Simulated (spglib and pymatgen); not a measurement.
MnZn$_{3}$S$_{4}$: trigonal, a = 3.8806 Å, b = 3.8806 Å, c = 12.7325 Å, α = 90.00°, β = 90.00°, γ = 120.00°.

**Question.** Give the spacings of the planes (3 -1 2) and (123) and the angle between them.

**Answer.** d(3 -1 2) = 1.246 Å, d(123) = 1.217 Å, angle between normals 58.3°; both lie in the zone [-1 -1 1].

**Question.** Give the spacings of the planes (302) and (-1 2 -1) and the angle between them.

**Answer.** d(302) = 1.103 Å, d(-1 2 -1) = 1.918 Å, angle between normals 91.5°; both lie in the zone [-4 1 6].

**Question.** Compute d for (3 3 -2) and (-2 3 -1) and their interplanar angle.

**Answer.** d(3 3 -2) = 0.643 Å, d(-2 3 -1) = 1.264 Å, angle between normals 70.5°; both lie in the zone [3 7 15].

The structure is the DFT-relaxed one (GGA, GGA+U or r2SCAN) of Materials Project entry mp-1221534. Analysis: spglib and pymatgen, 0.01 Å.
